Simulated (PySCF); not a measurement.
Gas-phase reaction: 2 Zn + C4H10 (isobutane) → 2 ZnCH3 + C2H4

Energies from PySCF (xtb for GFN2), thermal terms from the rigid-rotor harmonic-oscillator model, ideal gas at 1 bar. † marks an energy on the PBE0/def2-TZVP geometry and frequencies; other levels use their own. CCSD(T) freezes the core. 6-31G* has spherical d functions here. Open shells (unrestricted): ZnCH3 (multiplicity 2); the rest are closed-shell singlets. GFN2 has no spin-polarisation term. B3LYP is the form with VWN-RPA correlation. Zn: all electrons, no relativistic terms. ZnCH3: computed as isolated molecules; such fragments, hydroxides, amides, oligomers or adducts are transient or little studied in the gas. CCSD(T) isn't extrapolated to the basis-set limit. The harmonic model lacks anharmonicity and excited electronic states, which grow with temperature; levels with a mode under 35 cm⁻¹ are left out. Internal rotation in C4H10 (isobutane) is treated as a harmonic vibration of one conformer, which makes the entropy rough.

ΔH° and ΔS° at 298 K: B3LYP/6-31G* 248 kJ, 111 J/K; CCSD(T)/def2-SVP† 368 kJ, 113 J/K; GFN2-xTB 389 kJ, 123 J/K; M06-2X/def2-TZVP† 336 kJ, 113 J/K.

With the heat capacities included, give log10 K (1 bar) at 500, 1000, 1400, 1800, 2000 K from B3LYP/6-31G*, CCSD(T)/def2-SVP†, GFN2-xTB, M06-2X/def2-TZVP†.


```tsv
T (K)	B3LYP/6-31G*	CCSD(T)/def2-SVP†	GFN2-xTB	M06-2X/def2-TZVP†
500	-20.0	-32.5	-34.1	-29.2
1000	-7.1	-13.3	-13.7	-11.6
1400	-3.6	-7.9	-8.0	-6.7
1800	-1.6	-5.0	-4.9	-4.1
2000	-1.0	-4.0	-3.8	-3.2
```
